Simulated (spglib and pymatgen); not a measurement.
# Sc5Ga3 in P6₃/mcm

Space group P6₃/mcm (No. 193); a = b = 8.0922 Å, c = 5.9479 Å, α = β = 90.00°, γ = 120.00°

```csv
atom,site,symmetry,x,y,z
Sc,4d,3.2,0.3333,0.6667,0.0000
Sc,6g,m2m,0.2447,0.2447,0.7500
Ga,6g,m2m,0.3970,0.3970,0.2500
```

Problem. Decompose the zone-centre vibrations into irreducible representations and say which are IR or Raman active.

Solution. Point group 6/mmm, 16 atoms in the primitive cell, 48 modes. Γ = 2A1g + 3A2g + B1g + 2B2g + 3E1g + 5E2g + 3A2u + 3B1u + 2B2u + 5E1u + 3E2u. Acoustic: A2u + E1u. IR active: 2A2u + 4E1u. Raman active: 2A1g + 3E1g + 5E2g. Silent: 3A2g + B1g + 2B2g + 3B1u + 2B2u + 3E2u. (Labels as in phonopy's character tables, standard setting.)

Coordinates from mp-17332 of the Materials Project (computed, not measured). (spglib and pymatgen; tolerance 0.01 Å.)
